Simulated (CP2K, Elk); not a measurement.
A CP2K input for a self-consistent single point of YAl2Ge2 (P1, 5 atoms in the cell) (DFT LDA (Pade form), GPW, DZVP-MOLOPT-SR-GTH basis, GTH-PADE potentials (GTH_POTENTIALS)):

```
&GLOBAL
  PROJECT calc
  RUN_TYPE ENERGY_FORCE
  PRINT_LEVEL MEDIUM
&END GLOBAL
&FORCE_EVAL
  METHOD Quickstep
  STRESS_TENSOR ANALYTICAL
  &DFT
    BASIS_SET_FILE_NAME BASIS_MOLOPT
    POTENTIAL_FILE_NAME GTH_POTENTIALS
    &QS
      METHOD GPW
      EPS_DEFAULT 1E-10
    &END QS
    &MGRID
      CUTOFF 500
      REL_CUTOFF 50
      NGRIDS 5
    &END MGRID
    &SCF
      SCF_GUESS ATOMIC
      EPS_SCF 1E-7
      MAX_SCF 100
      ADDED_MOS 5
      &DIAGONALIZATION
        ALGORITHM STANDARD
      &END DIAGONALIZATION
      &MIXING
        METHOD BROYDEN_MIXING
        ALPHA 0.3
        NBUFFER 8
        BETA 1.5
      &END MIXING
      &SMEAR ON
        METHOD FERMI_DIRAC
        ELECTRONIC_TEMPERATURE [K] 1160.45
      &END SMEAR
    &END SCF
    &KPOINTS
      SCHEME MONKHORST-PACK 5 5 3
    &END KPOINTS
    &XC
      &XC_FUNCTIONAL PADE
      &END XC_FUNCTIONAL
    &END XC
    &PRINT
      &MO
        EIGENVALUES T
        OCCUPATION_NUMBERS T
        NDIGITS 8
        FILENAME mo
        &EACH
          QS_SCF 0
        &END EACH
        ADD_LAST NUMERIC
      &END MO
      &MULLIKEN ON
      &END MULLIKEN
    &END PRINT
  &END DFT
  &SUBSYS
    &CELL
      ABC 4.29086000 4.29086020 6.62146000
      ALPHA_BETA_GAMMA 90.00000000 90.00000000 119.99999842
      PERIODIC XYZ
    &END CELL
    &COORD
      Y       -0.00337262     0.01944208     0.02737312
      Al       2.13950432     1.23781247     2.29756716
      Al      -0.00860532     2.47654278     4.28860046
      Ge       2.14412987     1.25233457     4.91566596
      Ge       0.01920803     2.44585610     1.71371331
    &END COORD
    &KIND Y
      BASIS_SET DZVP-MOLOPT-SR-GTH-q11
      POTENTIAL GTH-PADE-q11
    &END KIND
    &KIND Al
      BASIS_SET DZVP-MOLOPT-SR-GTH-q3
      POTENTIAL GTH-PADE-q3
    &END KIND
    &KIND Ge
      BASIS_SET DZVP-MOLOPT-SR-GTH-q4
      POTENTIAL GTH-PADE-q4
    &END KIND
  &END SUBSYS
  &PRINT
    &FORCES ON
    &END FORCES
    &STRESS_TENSOR ON
    &END STRESS_TENSOR
  &END PRINT
&END FORCE_EVAL
```

Task: Write the same calculation as an input for Elk.

Result: This is the input that was run; spellings and numerical settings could be chosen otherwise.

```
tasks
  0

xctype
  3

rgkmax
  7.0

rmtscf
  0.97

stype
  3

swidth
  0.00367493

avec
    8.1085504965   -0.0000000597    0.0000000000
   -4.0542751965    7.0222107477    0.0000000000
    0.0000000000    0.0000000000   12.5127459452

sppath
  'species/'

atoms
  3   : nspecies
  'Y.in'   : spfname
  1   : natoms; atposl, bfcmt below
  0.0018300000  0.0052320000  0.0041340000    0.0 0.0 0.0
  'Al.in'   : spfname
  2   : natoms; atposl, bfcmt below
  0.6651710000  0.3331040000  0.3469880000    0.0 0.0 0.0
  0.3312220000  0.6664550000  0.6476820000    0.0 0.0 0.0
  'Ge.in'   : spfname
  2   : natoms; atposl, bfcmt below
  0.6682030000  0.3370120000  0.7423840000    0.0 0.0 0.0
  0.3335750000  0.6581970000  0.2588120000    0.0 0.0 0.0

ngridk
  5 5 3
```

Basis, cutoffs, solver keys and any potentials are the target program's own. This input uses DFT, LDA (PW92), all-electron FP-LAPW, Elk's shipped species files, default APW+lo basis. LDA parametrisations can differ slightly between programs.

The starting cell comes from a database of computed structures (which also holds hypothetical and non-ambient phases and stackings), without a prior relaxation at this level. Its atoms were displaced at random from the sites of space group no. 164.
